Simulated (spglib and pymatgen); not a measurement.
## Pr7In6Ni5Ge3 structure problem

The cell below is in an arbitrary setting: basis, origin, orientation and order of atoms are not standard.

```
Pr7In6Ni5Ge3
1.0
    5.73458     9.93258     0.00000
   -5.73458     9.93258     0.00000
  -17.20374     9.93258     4.19782
Ge In Ni Pr
3 6 5 7
Cartesian
 -5.23389  11.02069   1.35825
 -6.58209   7.19367   1.35825
 -9.22229  10.27476   1.35825
 -6.29995  21.05757   1.35825
 -3.09145  13.03105   1.35825
 -5.17884  15.97109   1.35825
 -8.05703  14.60338   1.35825
 -5.91229   4.33309   1.35825
 -7.80241  17.77981   1.35825
-18.48192  16.11809   3.45716
 -3.16887  17.80564   1.35825
 -4.66158   8.67065   1.35825
-12.74734  12.80717   3.45716
 -7.47325  11.94542   1.35825
-14.56520  10.24397   3.45716
-12.74740  19.42892   3.45716
-16.61474  18.60124   3.45716
-11.53046  23.19208   3.45716
-10.09682  16.49355   3.45716
-15.35313  22.44713   3.45716
-14.05827  15.66318   3.45716
```

**Question.** What is the symmetry of this crystal? Give space group, standard cell and sites.

**Answer.** Hexagonal, point group -6, Pearson symbol hP21; the primitive cell holds 21 atoms. Sites, in one of the equivalent choices of origin:

Space group P-6 (No. 174); a = b = 11.4692 Å, c = 4.1978 Å, α = β = 90.00°, γ = 120.00°

| atom | site | symmetry | x | y | z |
|---|---|---|---|---|---|
| Pr | 1e | -6.. | 0.6667 | 0.3333 | 0.0000 |
| Pr | 3j | m.. | 0.2878 | 0.2500 | 0.0000 |
| Pr | 3j | m.. | 0.0458 | 0.4086 | 0.0000 |
| In | 3k | m.. | 0.0148 | 0.1673 | 0.5000 |
| In | 3k | m.. | 0.3108 | 0.4973 | 0.5000 |
| Ni | 1a | -6.. | 0.0000 | 0.0000 | 0.0000 |
| Ni | 1c | -6.. | 0.3333 | 0.6667 | 0.0000 |
| Ni | 3k | m.. | 0.4201 | 0.1699 | 0.5000 |
| Ge | 3k | m.. | 0.5883 | 0.1015 | 0.5000 |

Coordinates from mp-1220063 of the Materials Project (computed, not measured). Analysis: spglib and pymatgen, 0.01 Å.
